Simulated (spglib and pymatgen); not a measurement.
Simulated powder pattern, Co Kα, λ = 1.79026 Å (kinematic, ideal powder, no thermal factors, no anomalous dispersion; the 14 strongest lines at most, above 1 %, up to 2θ = 90°):

| 2θ (°) | I/Imax (%) |
|---|---|
| 22.62 | 3.8 |
| 39.58 | 45 |
| 39.71 | 14 |
| 41.94 | 100 |
| 48.14 | 72 |
| 57.32 | 9.6 |
| 68.80 | 26 |
| 72.07 | 3.3 |
| 73.60 | 19 |
| 78.12 | 17 |
| 82.39 | 16 |
| 85.25 | 6.0 |
| 85.50 | 4.2 |
| 85.58 | 15 |

### Question
To which candidate does the pattern belong?
A) Tm(SiPt)2, I4/mmm (No. 139), a = b = 4.1291 Å, c = 9.8352 Å, α = β = γ = 90.00°
B) TmInPt, P-62m (No. 189), a = b = 7.5889 Å, c = 3.7917 Å, α = β = 90.00°, γ = 120.00°
C) TmBPt2, P6₂22 (No. 180), a = b = 5.2709 Å, c = 7.9310 Å, α = β = 90.00°, γ = 120.00°
D) TmAlPt, Pnma (No. 62), a = 6.7968 Å, b = 4.3543 Å, c = 7.6780 Å, α = β = γ = 90.00°

### Answer
C, TmBPt2, P6₂22 (No. 180), a = b = 5.2709 Å, c = 7.9310 Å, α = β = 90.00°, γ = 120.00°

Other candidates: TmAlPt, DFT-relaxed, Materials Project mp-1095579; Tm(SiPt)2, DFT-relaxed, Materials Project mp-7108; TmInPt, DFT-relaxed, Materials Project mp-20103.

The structure is the DFT-relaxed one (GGA, GGA+U or r2SCAN) of Materials Project entry mp-1103146. Analysis: spglib and pymatgen, 0.01 Å.
